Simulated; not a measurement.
## Worked example: self-consistent single point of CrGa3P4 (P-43m, 8 atoms in the cell) in the unnamed code

Method of the run: PBEsol, default PAW files made with PBE (plane waves; the unnamed code).

The input file:

Input for a build of the unnamed code from before 0.2:
```yaml
# CrGa3P4
crystal:
  lattice:
    - [5.56695800, 0.00000000, 0.00000000]
    - [0.00000000, 5.56695800, 0.00000000]
    - [0.00000000, 0.00000000, 5.56695800]
  atoms:
    - { symbol: Cr, position: [0.00000000, 0.00000000, 0.00000000], spin: 3.0 }
    - { symbol: Ga, position: [0.00000000, 0.50000000, 0.50000000] }
    - { symbol: Ga, position: [0.50000000, 0.00000000, 0.50000000] }
    - { symbol: Ga, position: [0.50000000, 0.50000000, 0.00000000] }
    - { symbol: P, position: [0.24628000, 0.24628000, 0.24628000] }
    - { symbol: P, position: [0.24628000, 0.75372000, 0.75372000] }
    - { symbol: P, position: [0.75372000, 0.75372000, 0.24628000] }
    - { symbol: P, position: [0.75372000, 0.24628000, 0.75372000] }
basis:
  ecutwfc: 420.0 eV
kpoints:
  mp_grid: { grid: [5, 5, 5] }
hamiltonian:
  xc: pbesol
  pseudopotentials: { kind: paw }
magnetization:
  spin_polarized: true
scf:
  occupations: { method: fermi_dirac, width: 0.136 eV }
output:
  forces: true
  eigenvalues: true
  stress: true
```

Output (repeated stretches shortened):

```
WARN dft: RAYON_NUM_THREADS=1 ignored (pool sized by the plan → 1); use --threads N
scf.n_bands auto-derived: 47 (N_el = 73.0; filled up to band 37; 46 by the electrons, moments and atoms)
Pseudopotentials: kind: paw
Pseudopotential: Cr, paw, valence charge 14
Pseudopotential: Ga, paw, valence charge 13
Pseudopotential: P, paw, valence charge 5
Crystal: 8 atoms, lattice volume = 172.526 Å³
Basis set: ecut = 420 eV, 3407 PW (Γ), exchange–correlation on 80×80×80 points (8 copies of the dense FFT grid, shifted against one another)
Bands: 47, of which v1, the nominal top of the filled ones, is band 37 counted from 1 (36 counted from 0)
Symmetry: 24 space group operations
Space group: P-43m (ITA 215), of the structure as read, at distance tolerance 5.6e-5 Å
Magnetic group: BNS 215.70 (UNI 1572), of the structure as read, at distance tolerance 5.6e-5 Å
k-points: 10 of 125 (time reversal used)
PAW frozen core: Cr, regenerated for the run's functional, and the local potential with it
PAW frozen core: Ga, regenerated for the run's functional, and the local potential with it
PAW frozen core: P, regenerated for the run's functional, and the local potential with it
Initial density: superposition of atomic densities (chi_scale 0.1, normalization cell)
Starting moments: Σ|m| = 3 μB on 1 of 8 sites
Initial wavefunctions: pseudopotential atomic-orbital guess
Eigensolver: davidson
Functional: x = pbesol(κ = 0.804, μ = 0.12345679012345678), c = pbesol(β = 0.046)
SCF iter   1: F=—  HF=-17541.802811 eV  |F-HF|=—  |Δ(HF+E_count)|=         —  Δρ=4.44e-2 (↑4.44e-2 ↓3.20e-2)  dr2=1.14e1  dr2_m=1.64e-1  M=2.841 μB ∫|m|=3.071 μB  β_m=0.30  ethr=3.10e-3  ⟨swp⟩=7.8  Hψ=4031  notcnv=0
Mixer restart at iter 1: flushing history
all-band conjugate gradients solve this SCF's bands
preconditioner: auto → Kerker (q_TF=auto, 2.364 Å⁻¹)
spin=Collinear: Kerker preconditioning applied to the charge; magnetization (m = ρ↑ − ρ↓) channel mixes plain (no charge-response kernel on spin).
SCF iter   2: F=—  HF=-17540.884329 eV  |F-HF|=—  |Δ(HF+E_count)|=   9.18e-1  Δρ=2.14e-2 (↑1.62e-2 ↓2.14e-2)  dr2=2.54e0  dr2_m=7.29e-2  M=2.956 μB ∫|m|=3.276 μB  β_m=0.39  ethr=3.10e-3  ⟨swp⟩=3.5  Hψ=2328  notcnv=0
SCF iter   3: F=—  HF=-17540.426510 eV  |F-HF|=—  |Δ(HF+E_count)|=   4.58e-1  Δρ=1.18e-2 (↑1.15e-2 ↓1.18e-2)  dr2=5.41e-1  dr2_m=8.19e-2  M=2.978 μB ∫|m|=3.439 μB  β_m=0.66  ethr=3.10e-3  ⟨swp⟩=2.3  Hψ=1331  notcnv=0
SCF iter   4: F=—  HF=-17540.320703 eV  |F-HF|=—  |Δ(HF+E_count)|=   1.06e-1  Δρ=3.70e-3 (↑3.70e-3 ↓1.94e-3)  dr2=7.65e-2  dr2_m=2.01e-3  M=2.983 μB ∫|m|=3.590 μB  β_m=0.83  ethr=7.41e-4  ⟨swp⟩=2.9  Hψ=1590  notcnv=0
SCF iter   5: F=—  HF=-17540.328834 eV  |F-HF|=—  |Δ(HF+E_count)|=         —  Δρ=8.54e-4 (↑8.54e-4 ↓8.42e-4)  dr2=7.08e-3  dr2_m=2.50e-5  M=2.981 μB ∫|m|=3.594 μB  β_m=0.83  ethr=1.05e-4  ⟨swp⟩=2.6  Hψ=1751  notcnv=0
Mixer restart at iter 5: flushing history
SCF iter   6: F=—  HF=-17540.329626 eV  |F-HF|=—  |Δ(HF+E_count)|=   7.93e-4  Δρ=6.86e-4 (↑6.86e-4 ↓6.16e-4)  dr2=2.60e-3  dr2_m=1.63e-5  M=2.981 μB ∫|m|=3.594 μB  β_m=0.72  ethr=9.70e-6  ⟨swp⟩=2.0  Hψ=1647  notcnv=0
SCF iter   7: F=—  HF=-17540.328693 eV  |F-HF|=—  |Δ(HF+E_count)|=   9.33e-4  Δρ=3.34e-4 (↑3.34e-4 ↓3.25e-4)  dr2=1.22e-3  dr2_m=1.58e-6  M=2.981 μB ∫|m|=3.595 μB  β_m=0.84  ethr=3.57e-6  ⟨swp⟩=2.0  Hψ=1588  notcnv=0
SCF iter   8: F=—  HF=-17540.329091 eV  |F-HF|=—  |Δ(HF+E_count)|=   3.98e-4  Δρ=1.81e-4 (↑1.81e-4 ↓1.08e-4)  dr2=1.88e-4  dr2_m=7.74e-6  M=2.981 μB ∫|m|=3.596 μB  β_m=0.91  ethr=1.67e-6  ⟨swp⟩=3.0  Hψ=1843  notcnv=0
SCF iter   9: F=—  HF=-17540.329169 eV  |F-HF|=—  |Δ(HF+E_count)|=   7.81e-5  Δρ=1.15e-4 (↑1.15e-4 ↓4.25e-5)  dr2=3.46e-5  dr2_m=4.16e-6  M=2.981 μB ∫|m|=3.595 μB  β_m=0.80  ethr=2.57e-7  ⟨swp⟩=2.0  Hψ=1746  notcnv=0
SCF iter  10: F=—  HF=-17540.329165 eV  |F-HF|=—  |Δ(HF+E_count)|=   3.92e-6  Δρ=8.76e-5 (↑8.76e-5 ↓3.25e-5)  dr2=2.93e-5  dr2_m=1.29e-6  M=2.981 μB ∫|m|=3.597 μB  β_m=0.82  ethr=4.73e-8  ⟨swp⟩=2.4  Hψ=1791  notcnv=0
SCF iter  11: F=—  HF=-17540.329168 eV  |F-HF|=—  |Δ(HF+E_count)|=   2.98e-6  Δρ=1.91e-5 (↑1.91e-5 ↓8.54e-6)  dr2=1.71e-6  dr2_m=5.60e-8  M=2.981 μB ∫|m|=3.596 μB  β_m=0.91  ethr=4.01e-8  ⟨swp⟩=2.0  Hψ=1137  notcnv=0
SCF iter  12: F=—  HF=-17540.329169 eV  |F-HF|=—  |Δ(HF+E_count)|=   4.48e-7  Δρ=6.60e-6 (↑6.60e-6 ↓2.28e-6)  dr2=1.67e-7  dr2_m=9.00e-9  M=2.981 μB ∫|m|=3.596 μB  β_m=0.95  ethr=2.34e-9  ⟨swp⟩=2.1  Hψ=1210  notcnv=0
SCF iter  13: F=—  HF=-17540.329169 eV  |F-HF|=—  |Δ(HF+E_count)|=   2.82e-8  Δρ=4.08e-7 (↑4.08e-7 ↓4.08e-7)  dr2=2.72e-9  dr2_m=7.78e-12  M=2.981 μB ∫|m|=3.596 μB  β_m=0.98  ethr=2.28e-10  ⟨swp⟩=2.3  Hψ=1515  notcnv=0
SCF iter  14: F=-17540.329169 eV  HF=-17540.329169 eV  |F-HF|=4.73e-11  |Δ(HF+E_count)|=  7.60e-10  Δρ=1.83e-7 (↑1.60e-7 ↓1.83e-7)  dr2=2.32e-10  dr2_m=2.39e-11  M=2.981 μB ∫|m|=3.596 μB  ethr=3.73e-12  ⟨swp⟩=3.1  Hψ=3150  notcnv=0
SCF 1 converged in 14 iterations: F = -17540.329169 eV  dr2 = 2.32e-10
SCF converged after 14 iterations
Magnetization: 2.9813 μB (37.9907 up, 35.0093 down)
Absolute magnetization: 3.5807 μB (∫|ρ↑−ρ↓|, with the PAW one-centre terms)
Spin contamination: 0.1927 ħ² per cell (⟨S²⟩ above its minimum at these occupations)
Per-site moments (μB) at R_I (Å): [(2.601086437570974, 0.9795614151056192), (0.025216750101121028, 0.9993868304413497), (0.025216750101120716, 0.9993868304413497), (0.02521675010112034, 0.9993868304413497), (-0.05732641584741468, [...]
Free energy (F): -17540.329169 eV
Harris-Foulkes:  -17540.329169 eV  (|F-HF|=4.73e-11)
Internal energy: -17540.220459 eV  (E = F + TS)
E sigma→0 (E₀):  -17540.274814 eV
Entropy (-TS):   -0.108709 eV (-13.589 meV/atom)
Fermi energy:    6.656115 eV
--- Per-component energies (eV) ---
  E_band       = -519.065407
  E_kinetic    = 960.240959
  E_local      = -8870.706899  (includes V_loc(G=0)·N_el)
  E_nonlocal   = 1497.840706
  E_hartree    = 3994.012581
  E_xc         = -581.902857
  E_vxc        = -586.398417  (∫ρ·V_xc dr)
  E_paw        = -9235.502894  (= ΣΔE_a)
  E_vpaw       = -1508.066714  (= ΣTr[D̂ρ^β])
  E_aug_tail   = 0.000035  (compensation charges beyond the density's cutoff)
  E_ewald      = -5307.135408
  E_core_change = 2.933317  (= ΣΔE_core)
  E_smearing   = -0.108709  (= −TS)
  E_closure    = 0.000000  (closes the sum)
  Σ components = -17540.329169   (vs F -17540.329169, Δ=0.00e0)
--- Forces (eV/Å), atoms counted from 1 ---
  atom   1  Cr     0.00000000    -0.00000000     0.00000000
  atom   2  Ga    -0.00000000     0.00000000    -0.00000000
  atom   3  Ga    -0.00000000    -0.00000000    -0.00000000
  atom   4  Ga    -0.00000000     0.00000000     0.00000000
  atom   5  P     -0.04066125    -0.04066125    -0.04066125
  atom   6  P     -0.04066125     0.04066125     0.04066125
  atom   7  P      0.04066125     0.04066125    -0.04066125
  atom   8  P      0.04066125    -0.04066125     0.04066125
  max |Σ_I F_I| component: 4.16e-16 eV/Å
--- Stress (GPa, compression-positive) ---
       -5.788881       0.000000       0.000000
        0.000000      -5.788881      -0.000000
        0.000000      -0.000000      -5.788881
  P = ⅓ Tr σ = -5.7889 GPa (-57.889 kbar)
  The stress holds the Pulay correction. Without it, at fixed plane waves, as pw.x and ABINIT print it: P = -5.8227 GPa
--- Band table (eV; the first three rows and the last of 20) ---
  k-point 0 ↑: bands = ["-65.8342", "-37.3110", "-37.3110", "-37.3110", "-8.1805", "-8.1805", "-8.1805", "-8.1044", "-8.1044", "-8.1044", "-8.0656", "-8.0656", "-8.0656", "-8.0607", "-8.0590", "-8.0590", "-8.0271", "-8.0271", "-8.0271", "-5.4109", [...]
  k-point 1 ↑: bands = ["-65.8342", "-37.3110", "-37.3110", "-37.3110", "-8.1768", "-8.1768", "-8.1763", "-8.1109", "-8.1033", "-8.1033", "-8.0718", "-8.0718", "-8.0665", "-8.0585", "-8.0575", "-8.0554", "-8.0296", "-8.0295", "-8.0270", "-5.2612", [...]
  k-point 2 ↑: bands = ["-65.8342", "-37.3110", "-37.3110", "-37.3110", "-8.1700", "-8.1700", "-8.1675", "-8.1232", "-8.0988", "-8.0988", "-8.0852", "-8.0852", "-8.0672", "-8.0577", "-8.0506", "-8.0483", "-8.0356", "-8.0352", "-8.0269", "-4.8399", [...]
  k-point 9 ↓: bands = ["-62.9811", "-34.4983", "-34.4983", "-34.4983", "-8.1723", "-8.1409", "-8.1409", "-8.1371", "-8.0903", "-8.0903", "-8.0870", "-8.0870", "-8.0851", "-8.0315", "-8.0315", "-8.0284", "-8.0277", "-8.0245", "-8.0245", "-4.0256", [...]
```

The run converged in 14 iterations.

The starting cell comes from a database of computed structures (which also holds hypothetical and non-ambient phases and stackings), without a prior relaxation at this level. Its lattice was rescaled by a random factor within 2.5 % of one. With one magnetic atom in the cell only a parallel order is possible. With a pressure of about -6 GPa the cell is away from its equilibrium volume at this level. The unnamed code's pressure includes its estimate of the finite-basis (Pulay) stress.
